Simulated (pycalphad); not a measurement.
CALPHAD calculation (pycalphad, COST 507 light-alloy database (1999)), 1 atm. These are 1990s assessments: newer ones move some temperatures and phases.

**Question.** How does the equilibrium phase assembly of Al-0.43Zn-2.06Sn (at.%) change on cooling from 827 °C to 107 °C?

**Answer.** 
| T (°C) | phases above | phases below |
|---|---|---|
| 646.3 | liquid | fcc + liquid |
| 226.3 | fcc + liquid | bct (Sn) + fcc + liquid |
| 226.1 | bct (Sn) + fcc + liquid | bct (Sn) + fcc |
Changes were sought between steps of 40 K, so a narrower field can be missed.
